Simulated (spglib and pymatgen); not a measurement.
Space group P4/nmm, origin choice 1 (No. 129); a = 4.3682 Å, b = 4.3682 Å, c = 9.6499 Å, α = 90.00°, β = 90.00°, γ = 90.00°

```json
[
 {"atom": "Pr", "site": "2c", "symmetry": "4mm", "x": "0.5000", "y": "0.0000", "z": "0.2753"},
 {"atom": "Sb", "site": "2a", "symmetry": "-4m2", "x": "0.0000", "y": "0.0000", "z": "0.0000"},
 {"atom": "Te", "site": "2c", "symmetry": "4mm", "x": "0.0000", "y": "0.5000", "z": "0.3755"}
]
```

Task: List the strongest reflections for Ag Kα radiation (λ = 0.560885 Å).

Result: Simulated powder pattern, Ag Kα, λ = 0.560885 Å (kinematic, ideal powder, no thermal factors, no anomalous dispersion; the 30 strongest lines at most, above 1 %, up to 2θ = 30°):

| 2θ (°) | d (Å) | I/Imax (%) | hkl |
|---|---|---|---|
| 8.08 | 3.979 | 10 | (101) |
| 9.94 | 3.238 | 15 | (102) |
| 10.00 | 3.217 | 43 | (003) |
| 10.42 | 3.089 | 22 | (110) |
| 10.94 | 2.942 | 100 | (111) |
| 12.38 | 2.601 | 89 | (112) |
| 12.43 | 2.590 | 62 | (103) |
| 14.75 | 2.184 | 64 | (200) |
| 15.26 | 2.112 | 5.7 | (104) |
| 16.96 | 1.901 | 10 | (114) |
| 17.82 | 1.811 | 6.4 | (212) |
| 17.86 | 1.807 | 38 | (203) |
| 18.28 | 1.765 | 16 | (105) |
| 19.34 | 1.670 | 37 | (213) |
| 19.73 | 1.637 | 6.7 | (115) |
| 19.95 | 1.619 | 4.6 | (204) |
| 20.92 | 1.544 | 24 | (220) |
| 21.42 | 1.509 | 17 | (106) |
| 22.68 | 1.427 | 11 | (116) |
| 23.24 | 1.392 | 17 | (223) |
| 23.43 | 1.381 | 4.7 | (310) |
| 23.57 | 1.373 | 15 | (215) |
| 23.67 | 1.367 | 24 | (311) |
| 24.38 | 1.328 | 26 | (312) |
| 24.41 | 1.326 | 9.2 | (303) |
| 26.11 | 1.242 | 18 | (216) |
| 27.06 | 1.199 | 4.9 | (314) |
| 27.92 | 1.162 | 4.5 | (305) |
| 28.64 | 1.134 | 11 | (323) |
| 29.76 | 1.092 | 7.9 | (400) |

Structure: Materials Project mp-1018936, relaxed with DFT. Worked out with spglib and pymatgen to 0.01 Å.
